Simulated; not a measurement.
Input (B3LYP/def2-TZVPD):

Input for the program:
```yaml
crystal:
  periodic: [false, false, false]
  atoms:
    - {symbol: C, position_ang: [-0.80073944, 1.60551008, -0.99960834]}
    - {symbol: Ge, position_ang: [-0.07113234, -0.03045177, -0.29673011]}
    - {symbol: C, position_ang: [1.63724266, -0.49144184, -1.12577338]}
    - {symbol: C, position_ang: [-1.37900463, -1.48228555, -0.30103176]}
    - {symbol: Cl, position_ang: [0.38543695, 0.35100344, 1.83131621]}
    - {symbol: H, position_ang: [-1.85738103, 1.83576943, -0.93488845]}
    - {symbol: H, position_ang: [-0.16850820, 2.39056778, -1.39668206]}
    - {symbol: H, position_ang: [2.06549362, -1.36167344, -0.63039067]}
    - {symbol: H, position_ang: [1.49107551, -0.71730164, -2.18277951]}
    - {symbol: H, position_ang: [2.33081582, 0.34315241, -1.03275602]}
    - {symbol: H, position_ang: [-1.64127731, -1.74628627, -1.32629079]}
    - {symbol: H, position_ang: [-2.27894064, -1.17116249, 0.22770365]}
    - {symbol: H, position_ang: [-0.96246270, -2.35636359, 0.19755259]}
basis:
  gaussian:
    orbitals: def2-TZVPD
hamiltonian:
  xc: {name: B3LYP}
magnetization: {spin_polarized: true, initial_magnetization: 1}
output: {forces: true}
```

End of the output:

```
Total energy: -72286.27787253 eV, -2656.4717144166 hartree
Atom 0 at    -0.800739     1.605510    -0.999608 Å, force    -0.015150     0.039069    -0.008469 eV/Å
Atom 1 at    -0.071132    -0.030452    -0.296730 Å, force    -0.008426    -0.008623    -0.041174 eV/Å
Atom 2 at     1.637243    -0.491442    -1.125773 Å, force     0.033590    -0.006466    -0.011915 eV/Å
Atom 3 at    -1.379005    -1.482286    -0.301032 Å, force    -0.025130    -0.025756     0.004142 eV/Å
Atom 4 at     0.385437     0.351003     1.831316 Å, force     0.020505     0.022774     0.102353 eV/Å
Atom 5 at    -1.857381     1.835769    -0.934888 Å, force    -0.011472     0.011620    -0.006658 eV/Å
Atom 6 at    -0.168508     2.390568    -1.396682 Å, force    -0.001606     0.014861    -0.009355 eV/Å
Atom 7 at     2.065494    -1.361673    -0.630391 Å, force     0.014673    -0.008167    -0.006244 eV/Å
Atom 8 at     1.491076    -0.717302    -2.182780 Å, force     0.008938    -0.003569    -0.009137 eV/Å
Atom 9 at     2.330816     0.343152    -1.032756 Å, force     0.016387    -0.000126    -0.008966 eV/Å
Atom 10 at    -1.641277    -1.746286    -1.326291 Å, force    -0.008419    -0.009271    -0.004391 eV/Å
Atom 11 at    -2.278941    -1.171162     0.227704 Å, force    -0.015401    -0.010568    -0.000274 eV/Å
Atom 12 at    -0.962463    -2.356364     0.197553 Å, force    -0.008490    -0.015776     0.000089 eV/Å
Dipole moment:    -0.115771    -0.121467    -0.569329 e Å
```

It need not be the lowest isomer of its formula.
